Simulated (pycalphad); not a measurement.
Computed with pycalphad from the COST 507 light-alloy database (1999), at 1 atm. The data set is of 1999 and partly superseded. Phase fractions are per mole of atoms.

Task: Give the equilibrium state of Cu-0.9Fe (at.%) at 697 °C.

Result: fcc, fraction 0.995, with 0.45 Fe at.%; bcc, fraction 0.005, with 99.49 Fe at.%.
